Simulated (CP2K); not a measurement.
# Predicting one run from its neighbours: the energy against the mesh, CdS (P3m1, 4 atoms in the cell)

```yaml
crystal:
  lattice:
    - [4.15242, 0.00000, 0.00000]
    - [-2.07621, 3.59610, 0.00000]
    - [0.00000, 0.00000, 6.74016]
  atoms:
    - { symbol: Cd, position: [0.66667, 0.33333, 0.50742] }
    - { symbol: Cd, position: [0.33333, 0.66667, 0.00000] }
    - { symbol: S, position: [0.66667, 0.33333, 0.87700] }
    - { symbol: S, position: [0.33333, 0.66667, 0.37700] }
```

Computed with PBEsol, GPW, DZVP-MOLOPT-SR-GTH basis, GTH-PBE potentials (GTH_POTENTIALS) (CP2K).

Base settings: CUTOFF = 500 Ry; REL_CUTOFF = 40 Ry; SMEAR/METHOD = FERMI_DIRAC; ELECTRONIC_TEMPERATURE = 232.09 K; KPOINTS/SCHEME = MONKHORST-PACK 3 3 2; GAMMA_CENTERED = T; XC_FUNCTIONAL = PBE:PBESOL; Cd/BASIS_SET = DZVP-MOLOPT-SR-GTH-q12; Cd/POTENTIAL = GTH-PBE-q12; S/BASIS_SET = DZVP-MOLOPT-SR-GTH-q6.

The last step of the ladder, which sets the zero, is KPOINTS/SCHEME = MONKHORST-PACK 18 18 10.

The starting cell has typed, rounded lattice constants, without a prior relaxation at this level. Its lattice was rescaled by up to half a per cent. One atom was moved a little off its site on purpose. Values carry the incompleteness of an atom-centred basis. The potentials were made for another functional than the one used.

In a gapped crystal the sum over the mesh converges exponentially with the size of the supercell that the mesh stands for: ln(ΔF) = a + b·N.

| KPOINTS/SCHEME | divisions along the first axis | F less the last step's (meV/atom) | ln of it |
|---|---|---|---|
| MONKHORST-PACK 4 4 2 | 4 | 10.04 | 2.307 |
| MONKHORST-PACK 4 4 3 | 4 | ? | ? |
| MONKHORST-PACK 5 5 3 | 5 | 2.91 | 1.068 |
| MONKHORST-PACK 6 6 3 | 6 | 1.21 | 0.191 |
| MONKHORST-PACK 7 7 4 | 7 | 0.31 | -1.171 |

Q: Fit the line to the 4 rows given and predict the withheld one.

A: Means: x̄ = 5.5000, ȳ = 0.59875. Σ(x − x̄)(y − ȳ) = -5.655 and Σ(x − x̄)² = 5.000, so b = -1.131 and a = ȳ − b·x̄ = 6.8193; each further division cuts the miss by a factor of 3.1. The largest residual of the fitted rows is 0.16. At x = 4 the line gives 2.295, that is 9.92 meV/atom. The run gave 9.72 meV/atom, a miss of 0.20 meV/atom (2 %). The table is a window of a longer ladder. The rows were chosen because the form fits them, the withheld one included, so this shows the method and is no test of the form.

Left out of this page: 8 runs of the series outside the window shown, repeating another row's setting, or not comparable.
